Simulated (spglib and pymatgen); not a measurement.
# YbTl in Pm-3m

Space group Pm-3m (No. 221); a = b = c = 3.8599 Å, α = β = γ = 90.00°

```json
[
 {"atom": "Yb", "site": "1b", "symmetry": "m-3m", "x": "0.5000", "y": "0.5000", "z": "0.5000"},
 {"atom": "Tl", "site": "1a", "symmetry": "m-3m", "x": "0.0000", "y": "0.0000", "z": "0.0000"}
]
```

Problem. Describe the stacking of atomic layers parallel to (111) and the surface mesh of an ideal cut.

Solution. Surface mesh 5.459 Å × 5.459 Å, angle 120.0°, area 25.81 Å². The stacking repeats (up to a lateral shift) every 2.229 Å. Layers (atoms within 0.1 Å grouped), per mesh:

| layer | height (Å) | atoms | gap to next (Å) |
|---|---|---|---|
| 1 | 0.00 | Yb | 1.11 |
| 2 | 1.11 | Tl | 1.11 |

The structure is the DFT-relaxed one (GGA, GGA+U or r2SCAN) of Materials Project entry mp-11576. (spglib and pymatgen; tolerance 0.01 Å.)
